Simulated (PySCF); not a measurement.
(Z)-1-bromo-1,2-difluoroprop-1-ene (C3H3BrF2), SMILES C/C(F)=C(\F)Br. Heavy atoms are numbered as in [CH3:1]/[C:2]([F:3])=[C:4](\[F:5])[Br:6]. Hydrogens are named by the atom that carries them.

Coordinates come from a B3LYP-D3(BJ)/def2-SVP optimisation.

The numbers are results of PBE/def2-TZVP run with PySCF, not measurements.

Atomic charges (e), one atom of each kind:

```
atom      Löwdin  Mulliken
--------  ------  --------
C1 (CH3)       …     -0.35
C2             …      0.14
F3          0.22     -0.15
C4         -0.60      0.09
F5          0.22     -0.13
Br6            …     -0.02
H on C1     0.14      0.14
```

Problem. Some entries are withheld; supply them. (The exact figures need the calculation; the answer reports its results.)

Solution. 
- C1 (CH3), Löwdin: -0.27
- C2, Löwdin: -0.38
- Br6, Löwdin: 0.38

Computed Mayer and Wiberg (Löwdin basis) orders of the bonds:
| bond | Mayer | Wiberg |
|---|---|---|
| C1–C2 | 1.04 | 1.29 |
| C2–F3 | 1.10 | 1.73 |
| C2–C4 | 1.66 | 1.89 |
| C4–F5 | 1.09 | 1.77 |
| C4–Br6 | 1.19 | 1.68 |
